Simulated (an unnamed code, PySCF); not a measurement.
Gas-phase reaction in SMILES: C=CCO → C(CC)=O

Wanted: isomerisation energy (electronic), in kcal/mol. Set-up: 6-31G* and kin with 6d, 5d where marked; no dispersion term unless named; frozen cores in correlated levels; non-relativistic; no spin-orbit coupling. Basis-set limits of correlation are two-point, X^-3; Hartree-Fock from the larger set. [CCSD(T)-MP2]/basis is that difference in the basis named. First-principles rows: single points at B3LYP-D3(BJ) geometries (unnamed code).

| species | coefficient | E at PBE/6-31G* (unnamed code), Eh | E at M06-2X/def2-TZVPD (PySCF), Eh |
|---|---|---|---|
| C=CCO | -1 | -192.86030 | -193.10708 |
| CCC=O | +1 | -192.89639 | -193.12941 |

Coupled cluster (unnamed code) is a level with limits of its own, used here on species with T1 under 0.025 (0.045 for open shells) and stable references: RI-MP2/CBS(aug-cc-pVTZ,aug-cc-pVQZ)+[CCSD(T)-MP2]/aug-cc-pVTZ. Value to compare with, RI-MP2/CBS(aug-cc-pVTZ,aug-cc-pVQZ)+[CCSD(T)-MP2]/aug-cc-pVTZ (unnamed code): -13.8 kcal/mol. 1 Eh = 627.5095 kcal/mol.

**Question.** Compute it at each level from the table, and compare with RI-MP2/CBS(aug-cc-pVTZ,aug-cc-pVQZ)+[CCSD(T)-MP2]/aug-cc-pVTZ (unnamed code).

**Answer.** 
- PBE/6-31G*: the sum of coefficient times E is -0.03609 Eh, or -22.65 kcal/mol. Result: -22.6 kcal/mol. Its difference against RI-MP2/CBS(aug-cc-pVTZ,aug-cc-pVQZ)+[CCSD(T)-MP2]/aug-cc-pVTZ (unnamed code) is -8.8 kcal/mol.
- M06-2X/def2-TZVPD: the sum of coefficient times E is -0.02233 Eh, or -14.01 kcal/mol. Result: -14.0 kcal/mol. Its difference against RI-MP2/CBS(aug-cc-pVTZ,aug-cc-pVQZ)+[CCSD(T)-MP2]/aug-cc-pVTZ (unnamed code) is -0.2 kcal/mol.
